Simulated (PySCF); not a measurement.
Gas-phase reaction: BH3 + 2 Cl + 2 BCl2 = 3 BHCl2

Method: PySCF energies (xtb for GFN2) plus ideal-gas RRHO corrections (1 bar). † marks an energy on the PBE0/def2-TZVP geometry and frequencies; other levels use their own. MP2 and CCSD(T) freeze the core. 6-31G* has spherical d functions here. Open shells (unrestricted): Cl (multiplicity 2, electronic degeneracy 6), BCl2 (multiplicity 2); the rest are closed-shell singlets. GFN2 has no spin-polarisation term. Spin-orbit splitting is ignored; it lowers the true energy and changes the entropy of Cl. B3LYP is the form with VWN-RPA correlation. MP2 isn't extrapolated to the basis-set limit; its ΔH°(298 K) is -1030.9 kJ in def2-SVP and -1059.1 kJ in def2-TZVPP. CCSD(T) isn't extrapolated to the basis-set limit; its ΔH°(298 K) is -1000.3 kJ in def2-SVP and -1014.8 kJ in def2-TZVPP. The harmonic model lacks anharmonicity and excited electronic states, which grow with temperature; levels with a mode under 35 cm⁻¹ are left out.

```json
[
 {"level": "B3LYP/6-31G*", "ΔE electronic, kJ": "-1012", "ΔH°(298 K), kJ": "-997", "ΔS°(298 K), J/K": "-261", "ΔG°(1200 K), kJ": "-678"},
 {"level": "B3LYP/def2-TZVP†", "ΔE electronic, kJ": "-1006", "ΔH°(298 K), kJ": "-991", "ΔS°(298 K), J/K": "-261", "ΔG°(1200 K), kJ": "-672"},
 {"level": "BLYP/def2-TZVP†", "ΔE electronic, kJ": "-995", "ΔH°(298 K), kJ": "-980", "ΔS°(298 K), J/K": "-261", "ΔG°(1200 K), kJ": "-662"},
 {"level": "CCSD(T)/def2-TZVPP†", "ΔE electronic, kJ": "-1029", "ΔH°(298 K), kJ": "-1015", "ΔS°(298 K), J/K": "-261", "ΔG°(1200 K), kJ": "-696"},
 {"level": "GFN2-xTB", "ΔE electronic, kJ": "-1013", "ΔH°(298 K), kJ": "-1004", "ΔS°(298 K), J/K": "-258", "ΔG°(1200 K), kJ": "-691"},
 {"level": "HF/def2-TZVP†", "ΔE electronic, kJ": "-791", "ΔH°(298 K), kJ": "-776", "ΔS°(298 K), J/K": "-261", "ΔG°(1200 K), kJ": "-458"},
 {"level": "M06-2X/def2-TZVP†", "ΔE electronic, kJ": "-1044", "ΔH°(298 K), kJ": "-1029", "ΔS°(298 K), J/K": "-261", "ΔG°(1200 K), kJ": "-711"},
 {"level": "MP2/def2-SVP†", "ΔE electronic, kJ": "-1045", "ΔH°(298 K), kJ": "-1031", "ΔS°(298 K), J/K": "-261", "ΔG°(1200 K), kJ": "-712"},
 {"level": "PBE/def2-TZVP†", "ΔE electronic, kJ": "-1051", "ΔH°(298 K), kJ": "-1036", "ΔS°(298 K), J/K": "-261", "ΔG°(1200 K), kJ": "-718"},
 {"level": "PBE0/def2-QZVP†", "ΔE electronic, kJ": "-1036", "ΔH°(298 K), kJ": "-1022", "ΔS°(298 K), J/K": "-261", "ΔG°(1200 K), kJ": "-703"}
]
```
ΔH° is lowest at PBE/def2-TZVP† and highest at HF/def2-TZVP†. No reference value is set beside these.
